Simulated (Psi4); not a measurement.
A dimer, C4H4S ··· COS (SMILES c1ccsc1 and O=C=S); the first 9 atoms form monomer A.

```
12

C     -0.8811    -0.4659    -0.0331
C      0.4822    -0.8683    -0.0855
C      1.3439     0.1869     0.0022
S      0.5012     1.6771     0.1492
C     -1.0231     0.8859     0.0933
H     -1.7157    -1.1496    -0.0869
H      0.8060    -1.8942    -0.1839
H      2.4210     0.1708    -0.0115
H     -1.9344     1.4572     0.1562
O     -1.7577     0.9058     3.2851
C     -0.7749     0.3033     3.3645
S      0.5538    -0.5113     3.4719
```

**Question.** What interaction energy does Psi4 with SAPT0/jun-cc-pVDZ, frozen core give, and which attractive term is the largest?

**Answer.** Total -8.30 kJ/mol: electrostatics -15.19, exchange 30.33, induction -2.77, dispersion -20.67. The most attractive term is dispersion.
